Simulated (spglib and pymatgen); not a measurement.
Al₅Co₂: one structure

Space group P6₃/mmc (No. 194); a = 7.605 Å, b = 7.605 Å, c = 7.514 Å, α = 90.00°, β = 90.00°, γ = 120.00°

| atom | site | symmetry | x | y | z |
|---|---|---|---|---|---|
| Al | 2a | -3m. | 0.0000 | 0.0000 | 0.0000 |
| Al | 6h | mm2 | 0.0638 | 0.5319 | 0.2500 |
| Al | 12k | .m. | 0.3879 | 0.1940 | 0.0608 |
| Co | 2d | -6m2 | 0.6667 | 0.3333 | 0.2500 |
| Co | 6h | mm2 | 0.1270 | 0.2540 | 0.2500 |

Primitive lattice vectors (Å):
```
 7.6047   0.0000   0.0000
-3.8024   6.5859   0.0000
 0.0000   0.0000   7.5140
```

Task: Compute the reciprocal basis b1, b2, b3 (a_i·b_j = 2π δ_ij).

Result: rows in 1/Å:
```
0.8262  0.4770  0.0000
0.0000  0.9540  0.0000
0.0000  0.0000  0.8362
```

Zone volume 0.6591 Å⁻³.

Task: Reduce the Γ-centred 7×7×6 Monkhorst–Pack mesh by symmetry and time reversal: how many points are left?

Result: 32 of 294.

Structure: Materials Project mp-196, relaxed with DFT. Worked out with spglib and pymatgen to 0.01 Å.
